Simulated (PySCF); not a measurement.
Gas-phase reaction: AlH₃.NH₃ + AlH ⇌ NH + 2 AlH₃. Level: PBE0/def2-TZVP; standard pressure 1 bar.

Energies from PySCF, thermal terms from the rigid-rotor harmonic-oscillator model, ideal gas at 1 bar. Open shells (unrestricted): NH (multiplicity 3); the rest are closed-shell singlets. Adducts (AlH₃.NH₃) have no counterpoise correction, and HF, PBE, BLYP, B3LYP and PBE0 lack dispersion. AlH₃.NH₃, AlH₃: computed as isolated molecules; such fragments, hydroxides, amides, oligomers or adducts are transient or little studied in the gas. The harmonic model lacks anharmonicity and excited electronic states, which grow with temperature; levels with a mode under 35 cm⁻¹ are left out.

```json
[
 {"T (K)": "500", "1000/T (1/K)": "2.0000", "log10 K": "-33.28"},
 {"T (K)": "600", "1000/T (1/K)": "1.6667", "log10 K": "-26.51"},
 {"T (K)": "800", "1000/T (1/K)": "1.2500", "log10 K": "-18.04"},
 {"T (K)": "1000", "1000/T (1/K)": "1.0000", "log10 K": "-12.96"},
 {"T (K)": "1200", "1000/T (1/K)": "0.8333", "log10 K": "-9.59"},
 {"T (K)": "1400", "1000/T (1/K)": "0.7143", "log10 K": "?"}
]
```

Fit log10 K = a + b·(1000/T) to the five rows, get the mean ΔH° and ΔS°, and predict log10 K at 1400 K.

Means: 1000/T = 1.3500, log10 K = -20.076. Sums of products about the means: Sxy = -18.73256, Sxx = 0.922278, so b = Sxy/Sxx = -20.31 and a = -20.076 − (-20.31)×1.3500 = 7.34.
ΔH° = −R ln 10 × 1000 K × b = −19.145 × (-20.31) = 389 kJ; ΔS° = R ln 10 × a = 141 J/K. The run's own values go from 389 kJ and 141 J/K at 500 K to 386 kJ and 139 J/K at 1400 K.
Prediction at 1400 K: 7.34 + (-20.31)×0.7143 = -7.17. The computed value is -7.18, 0.01 from the line.
For scale, ΔH°(298 K) is 388 kJ at this level, 397 kJ at ωB97M-V/def2-TZVP†, and runs from 200 to 499 kJ over the 20 levels computed († marks an energy on the PBE0/def2-TZVP geometry).
